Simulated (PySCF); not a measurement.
C2H3BO3, SMILES O=C1COB1O. Heavy atoms are numbered as in [O:1]=[C:2]1[CH2:3][O:4][B:5]1[OH:6]. Hydrogens are named by the atom that carries them.

Geometry optimised at PBE0-D3(BJ)/def2-SVP. This is a generated structure with no PubChem entry under its InChIKey; it may be hypothetical. One conformer was computed; it need not be the lowest.

Calculation: PBE/def2-TZVP (PySCF).

ESP charges are fitted to the potential on shells at 1.4 to 2.0 van der Waals radii. Atomic charges (e), one atom of each kind:

```
atom      ESP fit  Löwdin  Mulliken
--------  -------  ------  --------
O1          -0.44    0.19     -0.19
C2           0.39   -0.26      0.01
C3 (CH2)    -0.12   -0.20      0.01
O4          -0.28    0.38     -0.24
B5           0.33   -0.85      0.18
O6 (OH)     -0.50    0.25     -0.32
H on C3      0.11    0.13      0.11
H on O6      0.38    0.22      0.33
```

Computed Mayer and Wiberg (Löwdin basis) orders of the bonds:
| bond | Mayer | Wiberg |
|---|---|---|
| O1–C2 | 2.14 | 2.77 |
| C2–C3 | 0.89 | 1.12 |
| C3–O4 | 0.98 | 1.29 |
| C2–B5 | 0.97 | 1.02 |
| O4–B5 | 1.29 | 1.79 |
| B5–O6 | 1.41 | 2.08 |
